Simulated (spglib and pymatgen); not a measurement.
Simulated powder pattern, Cu Kα, λ = 1.54184 Å (kinematic, ideal powder, no thermal factors, no anomalous dispersion; the 14 strongest lines at most, above 1 %, up to 2θ = 90°):

| 2θ (°) | I/Imax (%) |
|---|---|
| 17.40 | 25 |
| 24.70 | 12 |
| 30.37 | 100 |
| 35.21 | 58 |
| 39.53 | 12 |
| 43.49 | 5.8 |
| 50.65 | 40 |
| 53.96 | 5.9 |
| 60.21 | 43 |
| 63.19 | 14 |
| 74.45 | 6.3 |
| 77.15 | 3.3 |
| 82.48 | 18 |
| 85.12 | 18 |

Problem. Pick the candidate that matches the pattern.
A. LaCoN3, C2/m (No. 12), a = 10.7188 Å, b = 4.0401 Å, c = 7.4474 Å, α = γ = 90.00°, β = 103.31°
B. Tb3AlN, Pm-3m (No. 221), a = b = c = 4.7829 Å, α = β = γ = 90.00°
C. La3AlN, Pm-3m (No. 221), a = b = c = 5.0975 Å, α = β = γ = 90.00°
D. La3(BN2)2, Immm (No. 71), a = 3.6294 Å, b = 6.4134 Å, c = 10.9997 Å, α = β = γ = 90.00°

Solution. C, La3AlN, Pm-3m (No. 221), a = b = c = 5.0975 Å, α = β = γ = 90.00°

Other candidates: La3(BN2)2, DFT-relaxed, Materials Project mp-569935; Tb3AlN, DFT-relaxed, Materials Project mp-1018638; LaCoN3, DFT-relaxed, Materials Project mp-989643.

The structure is the DFT-relaxed one (GGA, GGA+U or r2SCAN) of Materials Project entry mp-4505. By spglib and pymatgen, symprec 0.01 Å.
